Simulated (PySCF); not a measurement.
Gas-phase reaction: GeCl2 + 2 O → GeO2 + Cl2

Energies from PySCF, thermal terms from the rigid-rotor harmonic-oscillator model, ideal gas at 1 bar. † marks an energy on the PBE0/def2-TZVP geometry and frequencies; other levels use their own. MP2 and CCSD(T) freeze the core. Open shells (unrestricted): O (multiplicity 3); the rest are closed-shell singlets. Spin-orbit splitting is ignored; it lowers the true energy and changes the entropy of O. Ge: all electrons, no relativistic terms. GeO2: computed as isolated molecules; such fragments, hydroxides, amides, oligomers or adducts are transient or little studied in the gas. MP2 isn't extrapolated to the basis-set limit. CCSD(T) isn't extrapolated to the basis-set limit. Warning, large T1 diagnostic: GeO2 (CCSD(T)/def2-TZVPP†).

MP2/def2-SVP† gives ΔH°(298 K) = -392 kJ.

What do PBE/def2-SVP, PBE0/def2-TZVP, CCSD(T)/def2-TZVPP† give?

PBE/def2-SVP: -459 kJ; PBE0/def2-TZVP: -375 kJ; CCSD(T)/def2-TZVPP†: -384 kJ. For scale, ΔH°(298 K) is -392 kJ at this level, -380 kJ at ωB97M-V/def2-TZVP†, and runs from -1140 to 194 kJ over the 20 levels computed.
